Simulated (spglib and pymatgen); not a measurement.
## K$_{2}$V$_{8}$O$_{21}$ structure problem

Space group C2/m (No. 12); a = 15.0333 Å, b = 3.5651 Å, c = 14.8156 Å, α = 90.00°, β = 91.12°, γ = 90.00°

```
atom  site  symmetry       x       y       z
----  ----  --------  ------  ------  ------
K       4i         m  0.0270  0.5000  0.3119
V       4i         m  0.1878  0.5000  0.0718
V       4i         m  0.4098  0.5000  0.0763
V       4i         m  0.1681  0.0000  0.5210
V       4i         m  0.1885  0.0000  0.7289
O       4i         m  0.2867  0.5000  0.1411
O       4i         m  0.2913  0.0000  0.4723
O       4i         m  0.3829  0.0000  0.0496
O       4i         m  0.0440  0.0000  0.8236
O       4i         m  0.1117  0.0000  0.6228
O       4i         m  0.2856  0.0000  0.6853
O       4i         m  0.3384  0.0000  0.2607
O       4i         m  0.0930  0.0000  0.4416
O       4i         m  0.1941  0.0000  0.0335
O       4i         m  0.1105  0.5000  0.1443
O       2a       2/m  0.0000  0.0000  0.0000
```

Primitive lattice vectors (Å):
```
 7.5166  -1.7826   0.0000
 7.5166   1.7826   0.0000
-0.2886   0.0000  14.8128
```

**Question.** Compute the reciprocal basis b1, b2, b3 (a_i·b_j = 2π δ_ij).

**Answer.** rows in 1/Å:
```
 0.4180  -1.7624   0.0081
 0.4180   1.7624   0.0081
 0.0000   0.0000   0.4242
```

Zone volume 0.6249 Å⁻³.

**Question.** Reduce the Γ-centred 8×8×2 Monkhorst–Pack mesh by symmetry and time reversal: how many points are left?

**Answer.** 42 of 128.

Coordinates from mp-581174 of the Materials Project (computed, not measured). (spglib and pymatgen; tolerance 0.01 Å.)
